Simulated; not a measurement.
A self-consistent single point of SrCl2 (I4mm, 3 atoms in the cell) with the unnamed code.

Level of theory: PBE (plane waves, PAW; the unnamed code).

```yaml
crystal:
  lattice:
    - [0.00000, 3.50745, 3.50745]
    - [3.50745, 0.00000, 3.50745]
    - [3.50745, 3.50745, 0.00000]
  atoms:
    - { symbol: Sr, position: [0.00713, 0.00713, 0.99287] }
    - { symbol: Cl, position: [0.25000, 0.25000, 0.25000] }
    - { symbol: Cl, position: [0.75000, 0.75000, 0.75000] }
```

Reference input (self-consistent single point, DFT, PBE, plane waves, default PAW files): basis.ecutwfc = 30.9 Ry; kpoints.mp_grid.grid = 6 6 6; hamiltonian.xc = pbe; hamiltonian.pseudopotentials = {kind: paw} (the program's default PAW files); scf.occupations.method = fermi_dirac; scf.occupations.width = 0.0007 Ry. This run's input differs from it in these lines:

Input for the unnamed code:
```diff
@@ -11,3 +11,3 @@
 basis:
-  ecutwfc: 30.9 Ry
+  ecutwfc: 16.9 Ry
 kpoints:
```

The program printed (abridged):

```
SCF iter   1: F=—  HF=-5710.368211 eV  |F-HF|=—  |Δ(HF+E_count)|=         —  Δρ=6.26e-3  dr2=9.31e-3  ethr=1.77e-3  ⟨swp⟩=8.5  Hψ=3128  notcnv=0
all-band conjugate gradients solve this SCF's bands
preconditioner: auto → none
SCF iter   2: F=—  HF=-5710.369778 eV  |F-HF|=—  |Δ(HF+E_count)|=   1.57e-3  Δρ=2.93e-3  dr2=1.54e-3  ethr=3.88e-5  ⟨swp⟩=2.9  Hψ=1189  notcnv=0
SCF iter   3: F=—  HF=-5710.370911 eV  |F-HF|=—  |Δ(HF+E_count)|=   1.13e-3  Δρ=5.01e-4  dr2=1.13e-4  ethr=6.41e-6  ⟨swp⟩=2.5  Hψ=876  notcnv=0
SCF iter   4: F=—  HF=-5710.370935 eV  |F-HF|=—  |Δ(HF+E_count)|=   2.49e-5  Δρ=1.13e-4  dr2=3.16e-6  ethr=4.70e-7  ⟨swp⟩=2.1  Hψ=745  notcnv=0
SCF iter   5: F=—  HF=-5710.371053 eV  |F-HF|=—  |Δ(HF+E_count)|=   1.18e-4  Δρ=2.60e-5  dr2=2.88e-7  ethr=1.32e-8  ⟨swp⟩=2.0  Hψ=840  notcnv=0
SCF iter   6: F=-5710.371054 eV  HF=-5710.371054 eV  |F-HF|=7.32e-10  |Δ(HF+E_count)|=   4.07e-7  Δρ=2.69e-6  dr2=4.39e-9  ethr=4.17e-10  ⟨swp⟩=6.1  Hψ=2259  notcnv=0
SCF 1 converged in 6 iterations: F = -5710.371054 eV  dr2 = 4.39e-9
Free energy (F): -5710.371054 eV
Internal energy: -5710.371054 eV  (E = F + TS)
E sigma→0 (E₀):  -5710.371054 eV
Fermi energy:    5.591533 eV
--- Forces (eV/Å), atoms counted from 1 ---
  atom   1  Sr     0.00000000     0.00000000    -0.11438783
  atom   2  Cl    -0.00000000    -0.00000000     0.05718236
  atom   3  Cl    -0.00000000     0.00000000     0.05718236
--- Stress (GPa, compression-positive) ---
        0.315102       0.000000       0.000000
        0.000000       0.315102       0.000000
        0.000000       0.000000       0.303160
  P = ⅓ Tr σ = 0.3111 GPa (3.111 kbar)
  The stress holds the Pulay correction. Without it, at fixed plane waves, as pw.x and ABINIT print it: P = -3.3694 GPa
```

The run converged in 6 iterations. Against the reference run the free energy goes up by 119 meV/atom, the pressure goes from 0.42 to 0.31 GPa, the largest force goes from 0.122 to 0.114 eV/Å and the gap on the mesh hardly changes (5.277 to 5.272 eV).

The starting cell has typed, rounded lattice constants, without a prior relaxation at this level. Its lattice was rescaled by up to half a per cent. One atom was moved a little off its site on purpose. The unnamed code's pressure includes its estimate of the finite-basis (Pulay) stress. Without the estimate this run gives -3.37 GPa. The cutoff lies below the one recommended for these files.
